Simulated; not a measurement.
**Sr in Fd-3m**

Space group Fd-3m, origin choice 1 (No. 227); a = b = c = 9.4015 Å, α = β = γ = 90.00°

```tsv
atom	site	symmetry	x	y	z
Sr	8a	-43m	0.0000	0.0000	0.0000
```

### Question
List all atoms of the conventional cell.

### Answer
8 atoms, in fractional coordinates:

```tsv
atom	x	y	z
Sr	0.0000	0.0000	0.0000
Sr	0.0000	0.5000	0.5000
Sr	0.2500	0.2500	0.2500
Sr	0.2500	0.7500	0.7500
Sr	0.5000	0.0000	0.5000
Sr	0.5000	0.5000	0.0000
Sr	0.7500	0.2500	0.7500
Sr	0.7500	0.7500	0.2500
```

The structure was relaxed: PBEsol, not spin-polarised, no dispersion term. The cell is a decorated prototype, which may or may not be a known phase. Analysis: spglib and pymatgen, 0.01 Å.
